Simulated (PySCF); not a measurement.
Gas-phase reaction: 2 PH₃ = 2 P + 3 H₂

Computed with PySCF (xtb for GFN2) and rigid-rotor harmonic-oscillator thermochemistry at 1 bar. 'Table' is the NASA 1993 thermochemical table (part measured, part estimated). † marks an energy on the PBE0/def2-TZVP geometry and frequencies; other levels use their own. CCSD(T) freezes the core. 6-31G* has spherical d functions here. Open shells (unrestricted): P (multiplicity 4); the rest are closed-shell singlets. GFN2 has no spin-polarisation term. B3LYP is the form with VWN-RPA correlation. CCSD(T) isn't extrapolated to the basis-set limit.

```json
[
 {"level": "table", "ΔH°(298 K), kJ": "621.9"},
 {"level": "B3LYP/6-31G*", "ΔH°(298 K), kJ": "597.1"},
 {"level": "BLYP/def2-TZVP†", "ΔH°(298 K), kJ": "626.9"},
 {"level": "CCSD(T)/def2-TZVPP†", "ΔH°(298 K), kJ": "580.8"},
 {"level": "GFN2-xTB", "ΔH°(298 K), kJ": "908.6"},
 {"level": "HF/def2-TZVP†", "ΔH°(298 K), kJ": "___"},
 {"level": "PBE/def2-TZVP†", "ΔH°(298 K), kJ": "___"},
 {"level": "PBE0/def2-QZVP†", "ΔH°(298 K), kJ": "___"},
 {"level": "PBE0/def2-SVP†", "ΔH°(298 K), kJ": "___"}
]
```

Task: Some entries are withheld; supply them.

Result: 
- HF/def2-TZVP†, ΔH°(298 K), kJ: 361.8
- PBE/def2-TZVP†, ΔH°(298 K), kJ: 659.5
- PBE0/def2-QZVP†, ΔH°(298 K), kJ: 648.0
- PBE0/def2-SVP†, ΔH°(298 K), kJ: 649.1
